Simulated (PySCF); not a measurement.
Gas-phase reaction: 4 SiH3 = i-Si4H10 + 2 H

Computed with PySCF and rigid-rotor harmonic-oscillator thermochemistry at 1 bar. † marks an energy on the PBE0/def2-TZVP geometry and frequencies; other levels use their own. MP2 freezes the core. 6-31G* has spherical d functions here. Open shells (unrestricted): SiH3 (multiplicity 2), H (multiplicity 2); the rest are closed-shell singlets. MP2 isn't extrapolated to the basis-set limit.

```json
[
 {"level": "HF/6-31G*", "ΔH°(298 K), kJ": "-110"},
 {"level": "M06-2X/def2-TZVP†", "ΔH°(298 K), kJ": "…"},
 {"level": "MP2/def2-TZVPP†", "ΔH°(298 K), kJ": "-215"},
 {"level": "PBE0/def2-SVP†", "ΔH°(298 K), kJ": "-206"},
 {"level": "r2SCAN/def2-TZVP†", "ΔH°(298 K), kJ": "…"},
 {"level": "ωB97M-V/def2-TZVP†", "ΔH°(298 K), kJ": "…"}
]
```

### Question
Some entries are withheld; supply them.

### Answer

- M06-2X/def2-TZVP†, ΔH°(298 K), kJ: -177
- r2SCAN/def2-TZVP†, ΔH°(298 K), kJ: -172
- ωB97M-V/def2-TZVP†, ΔH°(298 K), kJ: -216
